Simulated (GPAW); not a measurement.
# Magnetic state of 1 ML Cr on W(110), 3 substrate layers from several starts, part 2 of 2

Does 1 ML Cr on W(110), 3 substrate layers prefer parallel or opposed moments, or none?

GPAW 26.7.0; PBE; plane waves with GPAW's PAW setups, scalar-relativistic.

So far, largest spin moment in the augmentation sphere (μB): step 2 (order 1, typed as ferro +) 1.24; step 3 (run 2 (antiferro q=(0,1/2,0) +-)) 2.53.

## 4. Start 3: antiferro q=(1/2,1/2,0) +-

Another pattern of signs weighs the neighbour shells otherwise.

The cell is doubled to 8 atoms to hold this order. Its mesh is chosen so that both cells sample the same points.

Contents of order3.py:

```python
import json
import numpy as np
from ase import Atoms
from ase.parallel import paropen, parprint
from gpaw import GPAW

atoms = Atoms(['W', 'W', 'W', 'W', 'W', 'W', 'Cr', 'Cr'],
    cell=[[3.16469, -4.475548, 0.0],
         [3.16469, 0.0, 0.0],
         [0.0, 0.0, 20.601705]],
    scaled_positions=[[0.0, 0.0, 0.339778],
         [0.5, 0.0, 0.339778],
         [0.0, 0.5, 0.448399],
         [0.5, 0.5, 0.448399],
         [0.0, 0.0, 0.557019],
         [0.5, 0.0, 0.557019],
         [0.0, 0.5, 0.660222],
         [0.5, 0.5, 0.660222]],
    pbc=True,
    magmoms=[0.0, 0.0, 0.0, 0.0, 0.0, 0.0, 2.5, -2.5])
atoms.calc = GPAW(mode={'name': 'pw', 'ecut': 500},
    xc='PBE',
    kpts={'size': (7, 14, 1), 'gamma': True},
    occupations={'name': 'fermi-dirac', 'width': 0.05},
    convergence={'density': 1e-05, 'energy': 1e-05},
    maxiter=250,
    symmetry={'tolerance': 1e-4},
    txt='order3.txt')
e = atoms.get_potential_energy(force_consistent=True)
res = {'free_energy': e, 'energy_sigma0': atoms.get_potential_energy(), 'fermi_energy': atoms.calc.get_fermi_level()}
res['moments'] = atoms.get_magnetic_moments().tolist()
res['total'] = atoms.get_magnetic_moment()
parprint('site moments (muB):', np.round(res['moments'], 3))
parprint(f"total moment: {res['total']:.3f} muB")
parprint(f'free energy: {e:.6f} eV')
atoms.calc.write('order3.gpw')
with paropen('results.json', 'w') as f:
    json.dump(res, f)
```

The run is started by

```sh
OMP_NUM_THREADS=1 mpirun -n 4 gpaw python order3.py > order3.log
```

Numbers of over 12 decimals in the logs are rounded to 6 here.

Output:

```text
site moments (muB): [ 0.049 -0.049  0.022 -0.022 -0.24   0.24   2.642 -2.642]
total moment: 0.000 muB
free energy: -82.439190 eV

--- order3.txt ---
Input parameters:
  mode=PW(ecut=500),
  convergence={'density': 1e-05, 'energy': 1e-05},
  kpts=MonkhorstPack(size=(7, 14, 1), gamma=True),
  maxiter=250,
  occupations=Occupations(name='fermi-dirac', width=0.05),
  symmetry=Symmetry(tolerance=0.0001),
  xc=XC(name='PBE')
[...]
|         41 |         1.698 |     1.000 |         1.698 |     1.000 |
[...]
|         51 |         4.406 |     0.000 |         4.406 |     0.000 |
|         52 |         4.469 |     0.000 |         4.469 |     0.000 |
|         53 |         4.656 |     0.000 |         4.656 |     0.000 |
|        ... |               |           |               |           |
|         61 |         5.720 |     0.000 |         5.720 |     0.000 |

No gap
No difference between direct/indirect transitions

[key lines of the parts left out:]
Free energy:     -82.439190
Converged in 33 steps
dipole moment: (-90.338131, 60.963966, 0.071156)  # |e|*Ang
Fermi level: 3.046
```

It took 14 min on 4 MPI ranks of Arm Neoverse V1, shared host; peak memory 2.1 GiB.

Spin moment in the augmentation sphere by atom:

```tsv
atom	spin moment in the augmentation sphere (μB)
W1	0.05
W2	-0.05
W3	0.02
W4	-0.02
W5	-0.24
W6	0.24
Cr7	2.64
Cr8	-2.64
```

Numbers from this step:

* magnetization: 0 μB
* final state: antiferromagnetic

It lies 327 meV a seeded atom under the first start, and its largest moment is 2.64 μB against 1.24 μB.

## 5. Run 4 (no spin polarisation)

A run without seeds gives the energy of the state without moments.

Contents of nospin.py:

```python
import json
import numpy as np
from ase import Atoms
from ase.parallel import paropen, parprint
from gpaw import GPAW

atoms = Atoms(['W', 'W', 'W', 'Cr'],
    cell=[[1.582345, -2.237774, 0.0],
         [1.582345, 2.237774, 0.0],
         [0.0, 0.0, 20.601705]],
    scaled_positions=[[0.0, 0.0, 0.339778],
         [0.5, 0.5, 0.448399],
         [0.0, 0.0, 0.557019],
         [0.5, 0.5, 0.660222]],
    pbc=True)
atoms.calc = GPAW(mode={'name': 'pw', 'ecut': 500},
    xc='PBE',
    kpts={'size': (14, 14, 1), 'gamma': True},
    occupations={'name': 'fermi-dirac', 'width': 0.05},
    convergence={'density': 1e-05, 'energy': 1e-05},
    maxiter=250,
    symmetry={'tolerance': 1e-4},
    txt='nospin.txt')
e = atoms.get_potential_energy(force_consistent=True)
res = {'free_energy': e, 'energy_sigma0': atoms.get_potential_energy(), 'fermi_energy': atoms.calc.get_fermi_level()}
parprint(f'free energy: {e:.6f} eV')
atoms.calc.write('nospin.gpw')
with paropen('results.json', 'w') as f:
    json.dump(res, f)
```

The run is started by

```sh
OMP_NUM_THREADS=1 mpirun -n 4 gpaw python nospin.py > nospin.log
```

Output:

```text
free energy: -40.893060 eV

--- nospin.txt ---
Input parameters:
  mode=PW(ecut=500),
  convergence={'density': 1e-05, 'energy': 1e-05},
  kpts=MonkhorstPack(size=(14, 14, 1), gamma=True),
  maxiter=250,
  occupations=Occupations(name='fermi-dirac', width=0.05),
  symmetry=Symmetry(tolerance=0.0001),
  xc=XC(name='PBE')

Diagonalizing LCAO Hamiltonian
Converting LCAO to pw mode

           Cr

       W

           W

[...]
|          0 |       -70.987 |     2.000 |
|        ... |               |           |
|         17 |         0.605 |     2.000 |
|         18 |         1.418 |     2.000 |
|         19 |         1.519 |     2.000 |
|         20 |         1.674 |     2.000 |
[...]
|         29 |         4.840 |     0.000 |
|         30 |         4.913 |     0.000 |
|         31 |         5.305 |     0.000 |
|         32 |         5.343 |     0.000 |

No gap
No difference between direct/indirect transitions

[key lines of the parts left out:]
Free energy:     -40.893060
Converged in 20 steps
dipole moment: (-23.618524, 0.000000, 0.037816)  # |e|*Ang
Fermi level: 3.009
```

Run time: 59 s. Hardware: 4 MPI ranks; peak memory 0.92 GiB; 3.9 min of CPU time.

This step gave:

- final state: non-magnetic (no spin polarisation)

It lies 0.573 meV a seeded atom under the first start.

## 6. Ranking

These are free energies at a smearing of 0.05 eV, so its entropy term is in the differences. They are divided by the number of seeded atoms, so that cells of unlike size compare. Wavevectors q in the names are fractions of the reciprocal vectors of the first run's cell.

Orders:

```tsv
start	final state	typed order kept	energy over the lowest (meV a seeded atom)	largest site moment (μB)	net moment (μB a primitive cell)	mesh matched	CPU time (s)
ferro +	ferromagnetic	yes	327.1	1.243	1.291	yes	1111
antiferro q=(0,1/2,0) +-	antiferromagnetic	yes	180.6	2.528	0	yes	3137
antiferro q=(1/2,1/2,0) +-	antiferromagnetic	yes	0	2.642	0	yes	3439
no spin polarisation	non-magnetic	-	326.5	0	0	yes	233.8
```

## 7. Summary of results

```yaml
lowest_state_found: antiferromagnetic (typed antiferro q=(1/2,1/2,0) +-)
largest_site_moment: 2.64 μB
next_state: antiferromagnetic, 181 meV a seeded atom higher
energy_gained_by_spin_polarisation: 327 meV a seeded atom
```

The lowest state found is antiferromagnetic, reached from the start antiferro q=(1/2,1/2,0) +-, with moments up to 2.64 μB. The next state costs 181 meV a seeded atom. Only 4 starts are shown; other collinear patterns, canted and longer-period orders are not.

[Logs and program files are shortened in this print: banners, set-up blocks, solver, clock and traceback lines can be left out without a mark of their own.]

[Logs are printed without paths, hosts, clocks, repeated set-up lines and the standing remarks that a program may print on its own settings, such as how far it seeks lower states.]

[Hosts, paths, dates, database ids (printed as entryN), source tags and the programs' standing remarks are cut or masked in the printed files.]

[Where a cell is said to come from a database of computed structures, the database is the Materials Project.]
